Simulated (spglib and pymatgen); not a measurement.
```cif
data_Ce8Rh24Si2
_chemical_formula_sum 'Ce8 Si2 Rh24'
_space_group_name_H-M_alt 'Im-3m'
_space_group_IT_number 229
_space_group_name_Hall '-I 4 2 3'
_cell_length_a 8.25185
_cell_length_b 8.25185
_cell_length_c 8.25185
_cell_angle_alpha 90.000
_cell_angle_beta 90.000
_cell_angle_gamma 90.000
loop_
_atom_site_label
_atom_site_type_symbol
_atom_site_symmetry_multiplicity
_atom_site_Wyckoff_symbol
_atom_site_fract_x
_atom_site_fract_y
_atom_site_fract_z
_atom_site_occupancy
Ce1 Ce 8 c 0.25000 0.25000 0.25000 1
Si1 Si 2 a 0.00000 0.00000 0.00000 1
Rh1 Rh 12 d 0.00000 0.25000 0.50000 1
Rh2 Rh 12 e 0.00000 0.00000 0.27958 1
```

Question: Which lines does a powder of this crystal give with neutron radiation (λ = 1.5401 Å)?

Answer: Simulated powder pattern, neutron, λ = 1.5401 Å (kinematic, ideal powder, no thermal factors, coherent scattering alone; the 30 strongest lines at most, above 1 %, up to 2θ = 90°):

| 2θ (°) | d (Å) | I/Imax (%) | hkl |
|---|---|---|---|
| 21.51 | 4.126 | 2.6 | (200) |
| 34.33 | 2.609 | 3.4 | (310) |
| 37.72 | 2.382 | 100 | (222) |
| 40.87 | 2.205 | 6.1 | (321) |
| 43.84 | 2.063 | 68 | (400) |
| 46.65 | 1.945 | 4.4 | (330)+(411) |
| 51.91 | 1.759 | 7.5 | (332) |
| 56.83 | 1.618 | 2.3 | (510)+(431) |
| 61.48 | 1.507 | 1.7 | (521) |
| 63.73 | 1.459 | 70 | (440) |
| 65.93 | 1.415 | 3.1 | (433)+(530) |
| 68.10 | 1.375 | 1.1 | (600)+(442) |
| 74.42 | 1.273 | 3.3 | (541) |
| 76.49 | 1.244 | 85 | (622) |
| 78.53 | 1.217 | 6.0 | (631) |
| 80.56 | 1.191 | 32 | (444) |
| 82.58 | 1.167 | 3.8 | (710)+(550) |
| 84.59 | 1.144 | 1.8 | (640) |
| 86.59 | 1.123 | 14 | (633)+(721) |

Structure: Materials Project mp-1190081, relaxed with DFT. Worked out with spglib and pymatgen to 0.01 Å.
